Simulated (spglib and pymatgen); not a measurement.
## CeSi$_{3}$Rh: one structure

Space group I4mm (No. 107); a = b = 4.221 Å, c = 9.828 Å, α = β = γ = 90.00°

```tsv
atom	site	symmetry	x	y	z
Ce	2a	4mm	0.0000	0.0000	0.0009
Si	2a	4mm	0.0000	0.0000	0.4170
Si	4b	2mm.	0.0000	0.5000	0.2666
Rh	2a	4mm	0.0000	0.0000	0.6579
```

Q: List the strongest reflections for neutron radiation (λ = 1.5401 Å).

A: Simulated powder pattern, neutron, λ = 1.5401 Å (kinematic, ideal powder, no thermal factors, coherent scattering alone; the 30 strongest lines at most, above 1 %, up to 2θ = 90°):

```tsv
2θ (°)	d (Å)	I/Imax (%)	hkl
18.03	4.914	6.0	(002)
22.90	3.879	14	(101)
29.90	2.985	16	(110)
34.62	2.588	67	(103)
35.14	2.551	92	(112)
36.53	2.457	7.5	(004)
42.79	2.111	100	(200)
46.79	1.939	4.0	(202)
47.90	1.897	62	(114)
49.08	1.854	7.0	(211)
51.21	1.782	31	(105)
56.17	1.636	58	(213)
57.50	1.601	14	(204)
62.12	1.492	54	(220)
64.86	1.436	34	(116)
68.88	1.362	39	(215)
70.46	1.335	7.3	(310)
70.62	1.332	7.5	(107)
73.04	1.294	7.2	(206)
73.11	1.293	20	(303)
73.42	1.288	56	(312)
74.27	1.276	9.6	(224)
77.63	1.229	12	(008)
82.07	1.173	57	(314)
82.96	1.163	3.3	(321)
84.60	1.144	15	(305)
85.35	1.136	3.2	(118)
86.24	1.127	12	(217)
88.53	1.103	5.9	(226)
88.61	1.103	33	(323)
```

The structure is the DFT-relaxed one (GGA, GGA+U or r2SCAN) of Materials Project entry mp-1070394. Analysis: spglib and pymatgen, 0.01 Å.
